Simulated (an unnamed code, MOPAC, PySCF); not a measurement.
Bond stretch in AlH, singlet.

Levels of theory: MRCISD+Q = FIC MRCISD+Q on CASSCF(4,5)/aug-cc-pVQZ, frozen core in the unnamed code; PM3, restricted, heats of formation (MOPAC); UCCSD(T) = CCSD(T) on UHF/aug-cc-pVQZ, frozen core run with the unnamed code; UKS-B3LYP/6-31G* = unrestricted B3LYP/6-31G*, spherical d in PySCF 2.14.0; UMP2/3-21G = unrestricted MP2 (frozen core)/3-21G (PySCF 2.14.0).

Energies are in kcal/mol, each relative to the lowest point of its own curve near equilibrium.

| R / Å | MRCISD+Q | PM3 | UCCSD(T) | UKS-B3LYP/6-31G* | UMP2/3-21G |
|---|---|---|---|---|---|
| 1.22 | 42.1 | 30.9 | 42.4 | 45.2 | 50.4 |
| 1.34 | 18.0 | 16.4 | 18.2 | 20.1 | 24.0 |
| 1.40 | 10.6 | 10.8 | 10.8 | 12.3 | 15.5 |
| 1.49 | 3.8 | 4.6 | 3.9 | 4.8 | 6.9 |
| 1.57 | 0.9 | 1.3 | 0.9 | 1.4 | 2.5 |
| 1.58 | ? | 1.0 | 0.7 | 1.1 | 2.2 |
| 1.66 | 0.0 | 0.0 | 0.0 | 0.0 | 0.2 |
| 1.68 | 0.1 | 0.0 | 0.1 | 0.0 | 0.0 |
| 1.79 | 1.9 | 1.9 | 1.8 | 1.3 | 0.7 |
| 1.82 | 2.7 | 2.8 | 2.6 | ? | 1.3 |
| 1.90 | 5.2 | 5.6 | 5.2 | ? | 3.4 |
| 2.03 | 10.4 | 11.0 | 10.3 | 9.2 | 8.1 |
| 2.24 | 19.8 | 19.6 | 19.7 | 18.5 | 17.2 |
| 2.47 | 30.2 | 29.9 | 30.2 | 29.1 | 31.6 |
| 2.69 | 39.3 | 41.7 | 39.8 | 38.9 | 40.7 |
| 2.93 | 48.0 | 54.8 | 49.0 | 48.5 | 46.5 |
| 3.34 | 59.4 | 72.7 | 61.4 | 59.1 | ? |
| 3.71 | 65.9 | ? | 68.2 | 64.5 | ? |
| 4.02 | 69.1 | 93.3 | 70.9 | 67.3 | 53.9 |
| 4.41 | 71.3 | 101.5 | 72.3 | 69.5 | 54.4 |
| 5.00 | — | 110.3 | 72.9 | 71.2 | 54.7 |
| 5.80 | — | 117.6 | 73.1 | 71.8 | 54.8 |
| 6.62 | — | 122.2 | 73.2 | 71.9 | 54.8 |

### Question
Fill in the missing entries.

### Answer

- 1.58, MRCISD+Q: 0.6
- 1.82, UKS-B3LYP/6-31G*: 2.0
- 1.90, UKS-B3LYP/6-31G*: 4.3
- 3.34, UMP2/3-21G: 51.3
- 3.71, PM3: 85.0
- 3.71, UMP2/3-21G: 53.2

A dash means that the run gave no value there, or that the column was ended at a point which the program doubted or which failed a test of continuity chosen for this set; such a test can also cut sound points.

The restricted form behind PM3 keeps the bonding electrons paired and can't separate into open-shell fragments. The unrestricted determinant behind UCCSD(T) is spin-contaminated at 1.22 to 1.90, 2.47 to 6.62 Å (<S²> up to 1.0, against 0.00 for a pure singlet). The unrestricted determinant behind UKS-B3LYP/6-31G* is spin-contaminated at 2.93 to 6.62 Å (<S²> up to 1.0, against 0.00 for a pure singlet). The unrestricted determinant behind UMP2/3-21G is spin-contaminated at 1.22 to 1.66, 2.47 to 6.62 Å (<S²> up to 1.0, against 0.00 for a pure singlet).
